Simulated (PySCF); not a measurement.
Gas-phase reaction: 4 SiH2Cl + 3 H2 ⇌ 2 Si2H5 + 4 HCl

Energies from PySCF (xtb for GFN2), thermal terms from the rigid-rotor harmonic-oscillator model, ideal gas at 1 bar. † marks an energy on the PBE0/def2-TZVP geometry and frequencies; other levels use their own. CCSD(T) freezes the core. 6-31G* has spherical d functions here. Open shells (unrestricted): SiH2Cl (multiplicity 2), Si2H5 (multiplicity 2); the rest are closed-shell singlets. GFN2 has no spin-polarisation term. B3LYP is the form with VWN-RPA correlation. SiH2Cl, Si2H5: computed as isolated molecules; such fragments, hydroxides, amides, oligomers or adducts are transient or little studied in the gas. CCSD(T) isn't extrapolated to the basis-set limit; its ΔH°(298 K) is -76.3 kJ in def2-SVP and -47.2 kJ in def2-TZVPP. The harmonic model lacks anharmonicity and excited electronic states, which grow with temperature; levels with a mode under 35 cm⁻¹ are left out. Internal rotation in Si2H5 is treated as a harmonic vibration of one conformer, which makes the entropy rough.

ΔH° and ΔS° at 298 K: B3LYP/6-31G* 10 kJ, -110 J/K; BLYP/def2-TZVP† 11 kJ, -109 J/K; CCSD(T)/def2-SVP† -76 kJ, -109 J/K; GFN2-xTB -4 kJ, -113 J/K; M06-2X/def2-TZVP† 32 kJ, -109 J/K.

Problem. With the heat capacities included, give log10 K (1 bar) at 500, 600, 1000, 1800, 2000 K from B3LYP/6-31G*, BLYP/def2-TZVP†, CCSD(T)/def2-SVP†, GFN2-xTB, M06-2X/def2-TZVP†.

Solution. 
```tsv
T (K)	B3LYP/6-31G*	BLYP/def2-TZVP†	CCSD(T)/def2-SVP†	GFN2-xTB	M06-2X/def2-TZVP†
500	-6.9	-6.9	2.2	-5.5	-9.0
600	-6.7	-6.7	0.9	-5.6	-8.5
1000	-6.4	-6.4	-1.8	-5.9	-7.5
1800	-6.1	-6.0	-3.5	-5.9	-6.6
2000	-6.0	-6.0	-3.7	-5.8	-6.5
```
